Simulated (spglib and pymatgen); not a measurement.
```cif
data_B8Mo8Os4
_chemical_formula_sum 'B8 Mo8 Os4'
_space_group_name_H-M_alt 'Pnnm'
_space_group_IT_number 58
_space_group_name_Hall '-P 2 2n'
_cell_length_a 7.60561
_cell_length_b 9.64973
_cell_length_c 3.07706
_cell_angle_alpha 90.000
_cell_angle_beta 90.000
_cell_angle_gamma 90.000
loop_
_space_group_symop_operation_xyz
  'x, y, z'
  '-x, -y, -z'
  '-x, -y, z'
  'x, y, -z'
  'x+1/2, -y+1/2, -z+1/2'
  '-x+1/2, y+1/2, z+1/2'
  '-x+1/2, y+1/2, -z+1/2'
  'x+1/2, -y+1/2, z+1/2'
loop_
_atom_site_label
_atom_site_type_symbol
_atom_site_symmetry_multiplicity
_atom_site_Wyckoff_symbol
_atom_site_fract_x
_atom_site_fract_y
_atom_site_fract_z
_atom_site_occupancy
B1 B 4 g 0.61586 0.03922 0.00000 1
B2 B 4 g 0.62560 0.23257 0.00000 1
Mo1 Mo 4 g 0.30828 0.36990 0.00000 1
Mo2 Mo 4 g 0.07384 0.63956 0.00000 1
Os1 Os 4 g 0.11866 0.10739 0.00000 1
```

Task: Decompose the zone-centre vibrations into irreducible representations and say which are IR or Raman active.

Result: Point group mmm, 20 atoms in the primitive cell, 60 modes. Γ = 10Ag + 10B1g + 5B2g + 5B3g + 5Au + 5B1u + 10B2u + 10B3u. Acoustic: B1u + B2u + B3u. IR active: 4B1u + 9B2u + 9B3u. Raman active: 10Ag + 10B1g + 5B2g + 5B3g. Silent: 5Au. (Labels as in phonopy's character tables, standard setting.)

The structure is the DFT-relaxed one (GGA, GGA+U or r2SCAN) of Materials Project entry mp-1188450. By spglib and pymatgen, symprec 0.01 Å.
